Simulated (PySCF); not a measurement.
Gas-phase reaction: AlH₃.NH₃ + AlH ⇌ NH + Al₂H₆

Method: PySCF energies plus ideal-gas RRHO corrections (1 bar). † marks an energy on the PBE0/def2-TZVP geometry and frequencies; other levels use their own. MP2 and CCSD(T) freeze the core. 6-31G* has spherical d functions here. Open shells (unrestricted): NH (multiplicity 3); the rest are closed-shell singlets. B3LYP is the form with VWN-RPA correlation. Adducts (AlH₃.NH₃) have no counterpoise correction, and HF, PBE, BLYP, B3LYP and PBE0 lack dispersion. AlH₃.NH₃, Al₂H₆: computed as isolated molecules; such fragments, hydroxides, amides, oligomers or adducts are transient or little studied in the gas. MP2 isn't extrapolated to the basis-set limit. CCSD(T) isn't extrapolated to the basis-set limit.

```tsv
level	ΔH°(298 K), kJ
B3LYP/def2-TZVP†	245
BLYP/def2-TZVP†	255
CCSD(T)/def2-SVP†	(withheld)
HF/6-31G*	(withheld)
MP2/def2-SVP†	(withheld)
PBE0/def2-SVP†	248
LDA/def2-TZVP†	317
```

Question: What belongs in the gaps?

Answer: 
- CCSD(T)/def2-SVP†, ΔH°(298 K), kJ: 235
- HF/6-31G*, ΔH°(298 K), kJ: 102
- MP2/def2-SVP†, ΔH°(298 K), kJ: 249
